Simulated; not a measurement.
# S on Pt(111): change of the work function

How does S on the fcc site change the work function of Pt(111) as the layer fills?

Calculated with an electronic-structure code; plane-wave DFT, PBE, built-in PAW.

### 1. Starting point

The cell holds 4 atoms: 4 Pt. Its edges and angles: a = 2.772 Å, b = 2.772 Å, c = 24.790 Å, α = 90.0°, β = 90.0°, γ = 60.0°. Vacuum lies along c.

### 2. The clean slab

The bare slab comes first, as the zero from which every change is counted. The two lowest layers are held at bulk places and the upper ones relax. The dipole correction removes the false field that a one-sided slab makes across the periodic vacuum, so each face gets a flat vacuum level of its own.

Input file input.yaml:

```yaml
crystal:
  lattice:
    - [2.7718585823, 0.0, 0.0]
    - [1.3859292911, 2.4004999479, 0.0]
    - [0.0, 0.0, 24.7896391657]
  atoms:
    - { symbol: Pt, position: [0.0, 0.0, 0.3630549013] }
    - { symbol: Pt, position: [0.3333333333, 0.3333333333, 0.4543516338] }
    - { symbol: Pt, position: [0.6666666667, 0.6666666667, 0.5456483662] }
    - { symbol: Pt, position: [0.0, 0.0, 0.6369450987] }
kpoints:
  mp_grid: { grid: [12, 12, 1] }
hamiltonian:
  xc: pbe
scf:
  occupations: { method: fermi_dirac, width: 0.1 }
  convergence: { dr2_threshold: 1.0e-08 }
efield:
  axis: 3
  dipole_correction: true
  ramp_position: 0.97
  ramp_width: 0.06
relax:
  f_tol: 0.02
  max_steps: 60
  constraints: [{ sites: [0, 1] }]
output:
  write_potential: true
  write_density: true
  volumetric_format: npy
```

Run with:

```console
$ dft run input.yaml --threads 4 --pin off --max-ram 6144MiB --backend cpu --events-out ev --progress --plain --runs-dir out
```

Numbers of over 12 decimals in the logs are rounded to 6 here.

What it wrote:

```text
Engine: dft, x86_64-unknown-linux-gnu
Pseudopotentials: kind: paw
Pseudopotential: Pt, paw, valence charge 18, recommended cutoff 420 eV (normal), Pt.paw
Functional definition: PBE
  parameter kappa = 0.804
  parameter beta = 0.066725
  exchange = pbe_x(kappa = kappa, mu = beta*pi^2/3)
  correlation = pbe_c(beta = beta)
Crystal: 4 atoms, lattice volume = 164.946 Å³
Basis set: ecut = 420 eV, 3263 PW (Γ), exchange–correlation on 40×40×360 points (8 copies of the dense FFT grid, shifted against one another)
Bands: 44, of which v1, the nominal top of the filled ones, is band 36 counted from 1 (35 counted from 0)
Symmetry: 6 space group operations
k-points: 19 of 144 (time reversal used)
Non-local potential: Pt, projectors of the file, l = 0: 3, l = 1: 2, l = 2: 2, l = 3: 1
PAW form: soft (Blöchl's): semilocal exchange-correlation on the pseudo side does not see the compensation charge
PAW one-centre angular grid: Pt, 590 points (default); XC on 64 Gauss nodes
Initial density: superposition of atomic densities (neutral atoms: chi_scale 0, normalization atom), corrected by the library's trained network
Initial wavefunctions: pseudopotential atomic-orbital guess
Functional: x = pbe(κ = 0.804, μ = 0.219515), c = pbe(β = 0.066725)
SCF iter   1: F=—  HF=-50090.991717 eV  |F-HF|=—  |Δ(HF+E_count)|=         —  Δρ=5.75e-3  dr2=3.09e-1  ethr=1.77e-3  p=0.000 e·Å  D=2.45e-13 V/Å  ΔV_dip=-0.00 eV  dr2_dipole=3.81e-7  V_vac-E_F(+/−)=5.23/5.23 eV  ⟨swp⟩=8.8  Hψ=3876  notcnv=0  defer=3
efield: sawtooth ramp at fractional position 0.9700 (set: `efield.ramp_position`, or a place that a band, a saddle search or an elastic batch's reference lends), width 0.0600; the density the first Hamiltonian is built on has a dipole p = 0.000 e·Å; the dipole correction subtracts the counter field D = 2.45e-13 V/Å, which shifts the + side's vacuum level by -0.00 eV against the − side's; the planar-averaged density in the ramp window peaks in size at 7.4e-6 e/Å³
preconditioner: auto → LDOS  [metal: Δε(μ)=0.021 eV  Ē_g=7.789 eV  σ=0.100 eV  W_gap=0.05  n_scr=18 (ndim 8)  ℏωp=18.3 eV  f_vac=0.582  D(μ)=6.47/eV (n_scr^D=38)  β→1.0]
SCF iter   2: F=—  HF=-50090.990101 eV  |F-HF|=—  |Δ(HF+E_count)|=   1.62e-3  Δρ=3.29e-3  dr2=3.42e-2  ethr=4.29e-4  p=-0.000 e·Å  D=-9.35e-6 V/Å  ΔV_dip=0.00 eV  dr2_dipole=9.83e-8  V_vac-E_F(+/−)=5.71/5.71 eV  ⟨swp⟩=2.5  Hψ=1067  notcnv=0  defer=17
SCF iter   3: F=—  HF=-50090.987449 eV  |F-HF|=—  |Δ(HF+E_count)|=   2.65e-3  Δρ=1.41e-3  dr2=2.98e-2  ethr=4.75e-5  p=0.000 e·Å  D=7.75e-6 V/Å  ΔV_dip=-0.00 eV  dr2_dipole=2.72e-8  V_vac-E_F(+/−)=5.60/5.60 eV  ⟨swp⟩=2.6  Hψ=1528  notcnv=0  defer=17
SCF iter   4: F=—  HF=-50090.985225 eV  |F-HF|=—  |Δ(HF+E_count)|=   2.22e-3  Δρ=6.04e-4  dr2=1.66e-3  ethr=4.14e-5  p=-0.000 e·Å  D=-5.49e-7 V/Å  ΔV_dip=0.00 eV  dr2_dipole=9.84e-11  V_vac-E_F(+/−)=5.69/5.69 eV  ⟨swp⟩=2.1  Hψ=1183  notcnv=0  defer=17
SCF iter   5: F=—  HF=-50090.985132 eV  |F-HF|=—  |Δ(HF+E_count)|=   9.30e-5  Δρ=2.71e-4  dr2=8.45e-5  ethr=2.30e-6  p=-0.000 e·Å  D=-3.79e-7 V/Å  ΔV_dip=0.00 eV  dr2_dipole=9.16e-10  V_vac-E_F(+/−)=5.68/5.68 eV  ⟨swp⟩=2.7  Hψ=1289  notcnv=0  defer=17
SCF iter   6: F=—  HF=-50090.985170 eV  |F-HF|=—  |Δ(HF+E_count)|=   3.86e-5  Δρ=4.16e-5  dr2=6.88e-6  ethr=1.17e-7  p=-0.000 e·Å  D=-3.58e-7 V/Å  ΔV_dip=0.00 eV  dr2_dipole=3.87e-10  V_vac-E_F(+/−)=5.66/5.66 eV  ⟨swp⟩=2.3  Hψ=1268  notcnv=0  defer=17
SCF iter   7: F=—  HF=-50090.985173 eV  |F-HF|=—  |Δ(HF+E_count)|=   2.69e-6  Δρ=1.19e-5  dr2=1.40e-7  ethr=9.56e-9  p=-0.000 e·Å  D=-6.46e-8 V/Å  ΔV_dip=0.00 eV  dr2_dipole=8.82e-11  V_vac-E_F(+/−)=5.66/5.66 eV  ⟨swp⟩=2.1  Hψ=1242  notcnv=0  defer=15
SCF iter   8: F=-50090.985173 eV  HF=-50090.985173 eV  |F-HF|=5.50e-8  |Δ(HF+E_count)|=   2.84e-7  Δρ=3.95e-6  dr2=8.82e-9  ethr=1.39e-11  p=0.000 e·Å  D=2.49e-9 V/Å  ΔV_dip=-0.00 eV  dr2_dipole=1.15e-11  V_vac-E_F(+/−)=5.66/5.66 eV  ⟨swp⟩=8.6  Hψ=6852  notcnv=0
SCF 1 converged in 8 iterations: F = -50090.985173 eV  dr2 = 8.82e-9
  greatest PAW one-centre occupation: 1.000 electrons in one spin orbital (limit 2), on the Pt atom at site 2 (counted from 0), in its partial waves of l = 0
relax step   1: F+E_penalty+E_count = -50090.98517332 eV  Δ(F+E_penalty+E_count) = +0.000e0 eV  max|allowed force component| = 4.882e-1 eV/Å  Δτ_max = 0.0000 Å  (8 SCF iters, accepted)
Initial density: handed on by an earlier stage of this run
Initial wavefunctions: those handed on with the density
iter 1 solved again at ethr=6.41e-4 eV; its pass at ethr=3.10e-3 eV (dr2=4.62e-1 eV) is discarded
SCF iter   1: F=—  HF=-50091.029104 eV  |F-HF|=—  |Δ(HF+E_count)|=         —  Δρ=1.16e-2  dr2=4.80e-1  ethr=6.41e-4  p=0.000 e·Å  D=2.72e-7 V/Å  ΔV_dip=-0.00 eV  dr2_dipole=1.45e-1  V_vac-E_F(+/−)=5.71/5.71 eV  ⟨swp⟩=1.3  Hψ=3370  notcnv=0  defer=8
efield: sawtooth ramp at fractional position 0.9700 (set: `efield.ramp_position`, or a place that a band, a saddle search or an elastic batch's reference lends), width 0.0600; the density the first Hamiltonian is built on has a dipole p = 0.000 e·Å; the dipole correction subtracts the counter field D = 2.72e-7 V/Å, which shifts the + side's vacuum level by -0.00 eV against the − side's; the planar-averaged density in the ramp window peaks in size at 3.0e-6 e/Å³
preconditioner: auto → LDOS  [metal: Δε(μ)=0.019 eV  Ē_g=7.721 eV  σ=0.100 eV  W_gap=0.05  n_scr=18 (ndim 8)  ℏωp=18.3 eV  f_vac=0.575  D(μ)=6.64/eV (n_scr^D=50)  β→1.0]
SCF iter   2: F=—  HF=-50091.023854 eV  |F-HF|=—  |Δ(HF+E_count)|=   5.25e-3  Δρ=5.67e-3  dr2=1.45e-1  ethr=6.41e-4  p=0.004 e·Å  D=4.87e-3 V/Å  ΔV_dip=-0.12 eV  dr2_dipole=2.41e-2  V_vac-E_F(+/−)=5.55/5.67 eV  ⟨swp⟩=2.2  Hψ=1413  notcnv=0  defer=8
SCF iter   3: F=—  HF=-50091.004022 eV  |F-HF|=—  |Δ(HF+E_count)|=   1.98e-2  Δρ=2.86e-3  dr2=4.20e-2  ethr=2.02e-4  p=-0.007 e·Å  D=-7.20e-3 V/Å  ΔV_dip=0.18 eV  dr2_dipole=8.42e-5  V_vac-E_F(+/−)=5.86/5.68 eV  ⟨swp⟩=2.5  Hψ=1442  notcnv=0  defer=8
SCF iter   4: F=—  HF=-50090.997102 eV  |F-HF|=—  |Δ(HF+E_count)|=   6.92e-3  Δρ=9.64e-4  dr2=2.01e-3  ethr=5.84e-5  p=-0.003 e·Å  D=-3.38e-3 V/Å  ΔV_dip=0.08 eV  dr2_dipole=4.64e-5  V_vac-E_F(+/−)=5.76/5.68 eV  ⟨swp⟩=2.2  Hψ=1278  notcnv=0  defer=9
SCF iter   5: F=—  HF=-50090.996552 eV  |F-HF|=—  |Δ(HF+E_count)|=   5.49e-4  Δρ=2.91e-4  dr2=3.62e-4  ethr=2.79e-6  p=-0.003 e·Å  D=-2.80e-3 V/Å  ΔV_dip=0.07 eV  dr2_dipole=2.93e-5  V_vac-E_F(+/−)=5.74/5.68 eV  ⟨swp⟩=2.4  Hψ=1502  notcnv=0  defer=14
[...]
SCF iter   5: F=—  HF=-50091.007553 eV  |F-HF|=—  |Δ(HF+E_count)|=   1.07e-4  Δρ=1.80e-4  dr2=2.14e-4  ethr=1.16e-6  p=-0.001 e·Å  D=-7.97e-4 V/Å  ΔV_dip=0.02 eV  dr2_dipole=3.83e-6  V_vac-E_F(+/−)=5.69/5.67 eV  ⟨swp⟩=3.1  Hψ=1402  notcnv=0  defer=18
SCF iter   6: F=—  HF=-50091.007551 eV  |F-HF|=—  |Δ(HF+E_count)|=   1.86e-6  Δρ=9.20e-5  dr2=5.87e-5  ethr=2.97e-7  p=-0.001 e·Å  D=-1.00e-3 V/Å  ΔV_dip=0.02 eV  dr2_dipole=6.28e-8  V_vac-E_F(+/−)=5.70/5.67 eV  ⟨swp⟩=1.1  Hψ=836  notcnv=0  defer=18
SCF iter   7: F=—  HF=-50091.007561 eV  |F-HF|=—  |Δ(HF+E_count)|=   1.05e-5  Δρ=3.49e-5  dr2=1.06e-5  ethr=8.15e-8  p=-0.001 e·Å  D=-1.10e-3 V/Å  ΔV_dip=0.03 eV  dr2_dipole=8.94e-8  V_vac-E_F(+/−)=5.70/5.67 eV  ⟨swp⟩=1.3  Hψ=850  notcnv=0  defer=18
SCF iter   8: F=—  HF=-50091.007542 eV  |F-HF|=—  |Δ(HF+E_count)|=   1.95e-5  Δρ=1.21e-5  dr2=9.32e-7  ethr=1.47e-8  p=-0.001 e·Å  D=-1.07e-3 V/Å  ΔV_dip=0.03 eV  dr2_dipole=4.25e-9  V_vac-E_F(+/−)=5.70/5.67 eV  ⟨swp⟩=1.3  Hψ=861  notcnv=0  defer=18
SCF iter   9: F=—  HF=-50091.007565 eV  |F-HF|=—  |Δ(HF+E_count)|=   2.35e-5  Δρ=4.45e-6  dr2=4.80e-8  ethr=1.29e-9  p=-0.001 e·Å  D=-1.05e-3 V/Å  ΔV_dip=0.03 eV  dr2_dipole=2.20e-11  V_vac-E_F(+/−)=5.70/5.67 eV  ⟨swp⟩=2.0  Hψ=1208  notcnv=0  defer=17
SCF iter  10: F=-50091.007565 eV  HF=-50091.007565 eV  |F-HF|=8.50e-9  |Δ(HF+E_count)|=   3.09e-8  Δρ=1.25e-6  dr2=6.42e-9  ethr=1.39e-11  p=-0.001 e·Å  D=-1.05e-3 V/Å  ΔV_dip=0.03 eV  dr2_dipole=6.74e-10  V_vac-E_F(+/−)=5.70/5.67 eV  ⟨swp⟩=10.8  Hψ=6133  notcnv=0
SCF 3 converged in 10 iterations: F = -50091.007565 eV  dr2 = 6.42e-9
relax step   3: F+E_penalty+E_count = -50091.00756550 eV  Δ(F+E_penalty+E_count) = -1.103e-2 eV  max|allowed force component| = 7.115e-2 eV/Å  Δτ_max = 0.0918 Å  (10 SCF iters, accepted)
SCF iter   1: F=—  HF=-50091.008202 eV  |F-HF|=—  |Δ(HF+E_count)|=         —  Δρ=8.74e-4  dr2=5.06e-3  ethr=8.17e-5  p=-0.001 e·Å  D=-1.05e-3 V/Å  ΔV_dip=0.03 eV  dr2_dipole=1.69e-3  V_vac-E_F(+/−)=5.70/5.68 eV  ⟨swp⟩=2.1  Hψ=1462  notcnv=0  defer=18
efield: sawtooth ramp at fractional position 0.9700 (set: `efield.ramp_position`, or a place that a band, a saddle search or an elastic batch's reference lends), width 0.0600; the density the first Hamiltonian is built on has a dipole p = -0.001 e·Å; the dipole correction subtracts the counter field D = -1.05e-3 V/Å, which shifts the + side's vacuum level by +0.03 eV against the − side's; the planar-averaged density in the ramp window peaks in size at 2.0e-6 e/Å³
preconditioner: auto → LDOS  [metal: Δε(μ)=0.023 eV  Ē_g=7.759 eV  σ=0.100 eV  W_gap=0.06  n_scr=18 (ndim 8)  ℏωp=18.3 eV  f_vac=0.578  D(μ)=6.69/eV (n_scr^D=50)  β→1.0]
SCF iter   2: F=—  HF=-50091.008105 eV  |F-HF|=—  |Δ(HF+E_count)|=   9.76e-5  Δρ=3.88e-4  dr2=1.13e-3  ethr=7.03e-6  p=-0.001 e·Å  D=-6.34e-4 V/Å  ΔV_dip=0.02 eV  dr2_dipole=3.13e-4  V_vac-E_F(+/−)=5.69/5.67 eV  ⟨swp⟩=2.1  Hψ=1263  notcnv=0  defer=18
SCF iter   3: F=—  HF=-50091.008016 eV  |F-HF|=—  |Δ(HF+E_count)|=   8.92e-5  Δρ=2.54e-4  dr2=3.19e-4  ethr=1.57e-6  p=-0.002 e·Å  D=-1.78e-3 V/Å  ΔV_dip=0.04 eV  dr2_dipole=1.14e-6  V_vac-E_F(+/−)=5.72/5.67 eV  ⟨swp⟩=2.1  Hψ=1334  notcnv=0  defer=18
SCF iter   4: F=—  HF=-50091.007965 eV  |F-HF|=—  |Δ(HF+E_count)|=   5.06e-5  Δρ=5.52e-5  dr2=1.73e-5  ethr=4.43e-7  p=-0.001 e·Å  D=-1.25e-3 V/Å  ΔV_dip=0.03 eV  dr2_dipole=8.32e-7  V_vac-E_F(+/−)=5.70/5.67 eV  ⟨swp⟩=2.6  Hψ=1384  notcnv=0  defer=18
SCF iter   5: F=—  HF=-50091.007946 eV  |F-HF|=—  |Δ(HF+E_count)|=   1.97e-5  Δρ=2.60e-5  dr2=4.55e-6  ethr=2.40e-8  p=-0.001 e·Å  D=-1.28e-3 V/Å  ΔV_dip=0.03 eV  dr2_dipole=1.21e-7  V_vac-E_F(+/−)=5.70/5.67 eV  ⟨swp⟩=2.7  Hψ=1356  notcnv=0  defer=18
SCF iter   6: F=—  HF=-50091.007983 eV  |F-HF|=—  |Δ(HF+E_count)|=   3.73e-5  Δρ=1.36e-5  dr2=1.33e-6  ethr=6.32e-9  p=-0.001 e·Å  D=-1.27e-3 V/Å  ΔV_dip=0.03 eV  dr2_dipole=2.86e-9  V_vac-E_F(+/−)=5.70/5.67 eV  ⟨swp⟩=1.2  Hψ=826  notcnv=0  defer=18
SCF iter   7: F=—  HF=-50091.007983 eV  |F-HF|=—  |Δ(HF+E_count)|=   1.03e-7  Δρ=5.22e-6  dr2=2.29e-7  ethr=1.84e-9  p=-0.001 e·Å  D=-1.26e-3 V/Å  ΔV_dip=0.03 eV  dr2_dipole=3.74e-9  V_vac-E_F(+/−)=5.70/5.67 eV  ⟨swp⟩=1.2  Hψ=830  notcnv=0  defer=18
SCF iter   8: F=—  HF=-50091.007983 eV  |F-HF|=—  |Δ(HF+E_count)|=   2.13e-8  Δρ=1.99e-6  dr2=1.78e-8  ethr=3.19e-10  p=-0.001 e·Å  D=-1.27e-3 V/Å  ΔV_dip=0.03 eV  dr2_dipole=2.51e-10  V_vac-E_F(+/−)=5.70/5.67 eV  ⟨swp⟩=1.3  Hψ=909  notcnv=0  defer=18
SCF iter   9: F=-50091.007983 eV  HF=-50091.007983 eV  |F-HF|=3.22e-9  |Δ(HF+E_count)|=   1.65e-8  Δρ=5.77e-7  dr2=7.86e-10  ethr=1.39e-11  p=-0.001 e·Å  D=-1.27e-3 V/Å  ΔV_dip=0.03 eV  dr2_dipole=3.23e-12  V_vac-E_F(+/−)=5.70/5.67 eV  ⟨swp⟩=9.9  Hψ=5733  notcnv=0
SCF 4 converged in 9 iterations: F = -50091.007983 eV  dr2 = 7.86e-10
relax step   4: F+E_penalty+E_count = -50091.00798290 eV  Δ(F+E_penalty+E_count) = -4.174e-4 eV  max|allowed force component| = 3.488e-4 eV/Å  Δτ_max = 0.0131 Å  (9 SCF iters, accepted)
NSCF: frozen V_eff on 19 k-points
the band table was solved once a step of the walk had ended and its energy, with any forces and stress, was formed, with the checks that follow a solve (4584 applications of the Hamiltonian). They found nothing against the state; the energy, forces and stress were not computed again (output.eigenvalues in the input reference)
SCF converged after 9 iterations
Free energy (F): -50091.007983 eV
Harris-Foulkes:  -50091.007983 eV  (|F-HF|=3.22e-9)
Internal energy: -50090.790083 eV  (E = F + TS)
E sigma→0 (E₀):  -50090.899033 eV
Entropy (-TS):   -0.217900 eV (-54.475 meV/atom)
Fermi energy:    4.900471 eV
Dipole field:    D = -0.001268 V/Å  (p = -0.001156 e·Å, saw-weighted, corrected)
Work function:   Φ+ = 5.7030 eV   Φ− = 5.6716 eV
Levels:          The Fermi level and band energies are counted from a zero that moves with the ramp; work functions are not
--- Per-component energies (eV) ---
  E_band       = -1818.910558
  E_kinetic    = 2546.761398
  E_local      = -123966.042189  (includes V_loc(G=0)·N_el)
  E_nonlocal   = 800.189995
  E_hartree    = 60581.100997
  E_xc         = -1044.614578
  E_vxc        = -1207.827318  (∫ρ·V_xc dr)
  E_paw        = -37816.082998  (= ΣΔE_a)
  E_vpaw       = -1154.195293  (= ΣTr[D̂ρ^β])
  E_aug_tail   = 0.000812  (compensation charges beyond the density's cutoff)
  E_efield     = 0.000001  (sawtooth field / dipole correction)
  E_vefield    = 0.003641  (∫n·V_field dr)
  E_ewald      = 48807.896479
  E_smearing   = -0.217900  (= −TS)
  E_closure    = 0.000000  (closes the sum)
  Σ components = -50091.007983   (vs F -50091.007983, Δ=0.00e0)
--- Forces (eV/Å), atoms counted from 1 ---
  atom   1  Pt    -0.00000000    -0.00000000    -0.48014114
  atom   2  Pt     0.00000000    -0.00000000     0.47992543
  atom   3  Pt    -0.00000000    -0.00000000     0.00034883
  atom   4  Pt     0.00000000     0.00000000    -0.00014207
  max |Σ_I F_I| component: 8.96e-6 eV/Å
--- Band table (eV; the first three rows and the last of 19) ---
  k-point 0: bands = [... 32 lower, 3.3721, 3.7295, 3.7295, 4.4538, 4.4538, 4.4677, 4.8736, 4.8736, ... 4 higher]
  k-point 1: bands = [... 32 lower, 3.2564, 3.5694, 3.7370, 3.8498, 4.2372, 4.4477, 4.8839, 5.4119, ... 4 higher]
  k-point 2: bands = [... 32 lower, 3.0456, 3.1540, 3.4980, 3.7132, 4.4250, 4.6025, 4.9064, 6.3631, ... 4 higher]
  k-point 18: bands = [... 32 lower, 4.2535, 4.5924, 4.6084, 4.6216, 9.8513, 9.8824, 9.8903, 10.6257, ... 4 higher]
--- Relaxed structure (4 steps of the walk, 4 accepted, 0 SCFs on fresh bases) ---
  F+E_penalty+E_count = -50091.00798290 eV   max|allowed force component| = 3.488e-4 eV/Å
  atoms:
    - { symbol: Pt, position: [0.0, 0.0, 0.363055] }
    - { symbol: Pt, position: [0.333333, 0.333333, 0.454352] }
    - { symbol: Pt, position: [0.666667, 0.666667, 0.547405] }
    - { symbol: Pt, position: [1.7860744024394273e-18, -8.930372012197117e-19, 0.641619] }
```

Run time: 7.1 s. Hardware: 4 threads of Intel Xeon 6975P-C (Granite Rapids), shared host; peak memory 0.55 GiB.

The steps of the relaxation:

| step | energy less that of the first step (eV) | largest force component (eV/Å) |
| --- | --- | --- |
| 1 | 0.0000 | 0.4882 |
| 2 | -0.0114 | 0.3306 |
| 3 | -0.0224 | 0.0711 |
| 4 | -0.0228 | 0.0003 |

Forces are held to the 6 operations that the run works with; a distortion that breaks them can't arise in this run.

The atoms that moved most (Å):

| atom | dx | dy | dz | length |
| --- | --- | --- | --- | --- |
| Pt4 | 0.000 | 0.000 | 0.116 | 0.116 |
| Pt3 | 0.000 | 0.000 | 0.044 | 0.044 |

Final coordinates:

```xyz
4
Lattice="2.7719 0.0000 0.0000 1.3859 2.4005 0.0000 0.0000 0.0000 24.7896" Properties=species:S:1:pos:R:3
Pt    0.0000    0.0000    9.0000
Pt    1.3859    0.8002   11.2632
Pt    2.7719    1.6003   13.5700
Pt    0.0000    0.0000   15.9055
```

Numbers from this step:

| Property | Result |
| --- | --- |
| energy at zero smearing | -50090.8990 eV |
| work function, upper face | 5.703 eV |
| work function, lower face | 5.672 eV |
| dipole along the normal | -0.001156 e·Å |
| step between the vacuum levels | 0.03144 eV |

Running mean over 2.263 Å of the planar mean; the ramp of the sawtooth is left out. Electron's electrostatic potential energy less the Fermi level against z:

z (Å), electron's electrostatic potential energy less the Fermi level (eV) and a bar from the least value:
```
      3.5        5.7 ##############################
      4.0        5.7 ##############################
      4.5        5.7 ##############################
      5.0        5.7 ##############################
      5.5        5.7 ##############################
      6.0        5.6 ##############################
      6.5        5.4 ##############################
      7.0        4.6 ############################
      7.5        1.2 ######################
      8.0       -5.0 ############
      8.5      -10.0 ####
      9.0      -11.6 #
      9.5      -11.9 
     10.0      -12.1 
     10.5      -12.1 
     11.0      -12.2 
     11.5      -12.1 
     12.0      -11.8 #
     12.5      -11.7 #
     13.0      -11.9 
     13.5      -12.1 
     14.0      -11.8 #
     14.5      -11.2 ##
     15.0      -11.2 ##
     15.5      -11.5 #
     16.0      -11.3 #
     16.5       -9.2 #####
     17.0       -3.7 ##############
     17.5        2.2 ########################
     18.0        4.9 #############################
     18.5        5.5 ##############################
     19.0        5.7 ##############################
     19.5        5.7 ##############################
     20.0        5.7 ##############################
     20.5        5.7 ##############################
     21.0        5.7 ##############################
     21.5        5.7 ##############################
```

The relaxation took 4 steps and lowered the energy by 0.023 eV; the largest force on the free atoms ends at 3.5e-4 eV/Å.

The work function of the upper face is 5.70 eV.

(Part 1 of 3 ends here.)

[Logs are printed without paths, hosts, clocks, repeated set-up lines and the standing remarks that a program may print on its own settings, such as how far it seeks lower states.]

[Hosts, paths, dates, database ids (printed as entryN), source tags and the programs' standing remarks are cut or masked in the printed files.]

[Maps of the electrostatic potential energy from the program leave out the sawtooth potential of an applied field or a dipole correction, so their vacuum need not be flat; planar profiles and work functions include it.]
